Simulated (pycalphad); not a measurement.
**Effect of Ta content in Al-Ta**

Computed with pycalphad from the COST 507 light-alloy database (1999), at 1 atm. The database dates from 1999; later assessments differ in places, in temperatures and in the compounds included. Phase fractions are per mole of atoms.

| alloy | liquidus (K) | first solid | solidus (K) | phases at 650 K |
|---|---|---|---|---|
| Al-60.39Ta (wt.%) | ___ | ___ | ___ | ___ |
| Al-79.79Ta (wt.%) | 1829 | AL3TA2_H | 1827 | AL3TA2_L 0.80, AL3M_D022 0.20 |
| Al-95.05Ta (wt.%) | 2697 | BCC_A2 | 2270 | SIGMA 0.97, BCC_A2 0.03 |

Problem. Complete the blanks.

Solution. 
- Al-60.39Ta (wt.%), liquidus (K): 1883
- Al-60.39Ta (wt.%), first solid: AL3M_D022
- Al-60.39Ta (wt.%), solidus (K): 934
- Al-60.39Ta (wt.%), phases at 650 K: AL3M_D022 0.74, FCC_A1 0.26

Database names, with the compositions (at.%) that they take in these runs: AL3M_D022: Al 75 Ta 25; AL3TA2_H: Al 60 Ta 40; AL3TA2_L: Al 60 Ta 40; SIGMA: Ta 72 Al 27. FCC_A1 is fcc; BCC_A2 is bcc.
